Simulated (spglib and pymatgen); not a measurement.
The cell below is in an arbitrary setting: basis, origin, orientation and order of atoms are not standard.

```cif
data_Cs2I6KPr
_chemical_formula_sum 'Cs2 I6 K1 Pr1'
_space_group_name_H-M_alt 'P 1'
_space_group_IT_number 1
_cell_length_a 15.78306
_cell_length_b 9.11236
_cell_length_c 9.11236
_cell_angle_alpha 60.000
_cell_angle_beta 73.221
_cell_angle_gamma 125.264
loop_
_space_group_symop_operation_xyz
  'x, y, z'
loop_
_atom_site_label
_atom_site_type_symbol
_atom_site_fract_x
_atom_site_fract_y
_atom_site_fract_z
_atom_site_occupancy
Cs1 Cs 0.79345 0.54339 0.18408 1
Cs2 Cs 0.29345 0.04339 0.18408 1
I1 I 0.78543 0.03537 0.18408 1
I2 I 0.78543 0.51933 0.70012 1
I3 I 0.78543 0.03537 0.70012 1
I4 I 0.30147 0.55141 0.66804 1
I5 I 0.30147 0.55141 0.18408 1
I6 I 0.30147 0.06745 0.66804 1
K1 K 0.04345 0.29339 0.18408 1
Pr1 Pr 0.54345 0.79339 0.18408 1
```

**Question.** Determine the space group and list the independent atoms.

**Answer.** Cubic, point group m-3m, Pearson symbol cF40; the primitive cell holds 10 atoms. Sites, in one of the equivalent choices of origin:

Space group Fm-3m (No. 225); a = b = c = 12.887 Å, α = β = γ = 90.00°

```csv
atom,site,symmetry,x,y,z
K,4b,m-3m,0.5000,0.5000,0.5000
Cs,8c,-43m,0.2500,0.2500,0.2500
Pr,4a,m-3m,0.0000,0.0000,0.0000
I,24e,4m.m,0.0000,0.0000,0.2420
```

Coordinates from mp-1113035 of the Materials Project (computed, not measured). Analysis: spglib and pymatgen, 0.01 Å.
